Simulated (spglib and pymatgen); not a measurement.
Space group Fd-3m, origin choice 1 (No. 227); a = b = c = 11.3319 Å, α = β = γ = 90.00°

| atom | site | symmetry | x | y | z |
|---|---|---|---|---|---|
| Co | 32e | .3m | 0.4185 | 0.4185 | 0.4185 |
| W | 16d | .-3m | 0.6250 | 0.6250 | 0.6250 |
| W | 48f | 2.mm | 0.0000 | 0.0000 | 0.1883 |
| C | 16c | .-3m | 0.1250 | 0.1250 | 0.1250 |

Primitive lattice vectors (Å):
```
0.0000  5.6659  5.6659
5.6659  0.0000  5.6659
5.6659  5.6659  0.0000
```

Task: Compute the reciprocal basis b1, b2, b3 (a_i·b_j = 2π δ_ij).

Result: rows in 1/Å:
```
-0.5545   0.5545   0.5545
 0.5545  -0.5545   0.5545
 0.5545   0.5545  -0.5545
```

Zone volume 0.6819 Å⁻³.

Task: Reduce the Γ-centred 5×5×5 Monkhorst–Pack mesh by symmetry and time reversal: how many points are left?

Result: 10 of 125.

Structure: Materials Project mp-640163, relaxed with DFT. Worked out with spglib and pymatgen to 0.01 Å.
